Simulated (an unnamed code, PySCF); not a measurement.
Potential energy curve for FBe (cation, charge +1), lowest singlet found (which spin is the ground state isn't settled by this scan).

- RKS-CAM-B3LYP = restricted CAM-B3LYP/cc-pVDZ (unnamed code)
- RMP2/3-21G = restricted MP2 (frozen core)/3-21G run with PySCF
- UKS-B3LYP = unrestricted B3LYP/cc-pVDZ run with the unnamed code

Total energies in hartree (comparable only within one method and basis):

| R / Å | RKS-CAM-B3LYP | RMP2/3-21G | UKS-B3LYP |
|---|---|---|---|
| 1.11 | -114.14794 | -113.22520 | -114.19052 |
| 1.20 | -114.20075 | -113.28696 | -114.24403 |
| 1.27 | -114.22031 | -113.30962 | -114.26412 |
| 1.32 | -114.22634 | -113.31644 | -114.27051 |
| 1.39 | -114.22678 | -113.31670 | -114.27146 |
| 1.44 | -114.22285 | -113.31207 | -114.26790 |
| 1.49 | -114.21632 | -113.30460 | -114.26174 |
| 1.53 | -114.20966 | -113.29710 | -114.25538 |
| 1.59 | -114.19790 | -113.28406 | -114.24409 |
| 1.66 | -114.18236 | -113.26711 | -114.22912 |
| 1.74 | -114.16325 | -113.24662 | -114.21071 |
| 1.83 | -114.14115 | -113.22337 | -114.18946 |
| 1.92 | -114.11930 | -113.20090 | -114.16854 |
| 2.07 | -114.08497 | -113.16703 | -114.13595 |
| 2.22 | -114.05435 | -113.13903 | -114.10966 |
| 2.44 | -114.01664 | -113.10890 | -114.08679 |
| 2.69 | -113.98308 | -113.08826 | -114.07481 |

The scan ran from 1.11 to 5.19 Å; beyond the distances shown full CI changes its symmetry label. The restricted form behind RKS-CAM-B3LYP, RMP2/3-21G keeps the bonding electrons paired and can't separate into open-shell fragments. The unrestricted determinant behind UKS-B3LYP is spin-contaminated at 2.22 to 2.69 Å (<S²> up to 0.9, against 0.00 for a pure singlet).
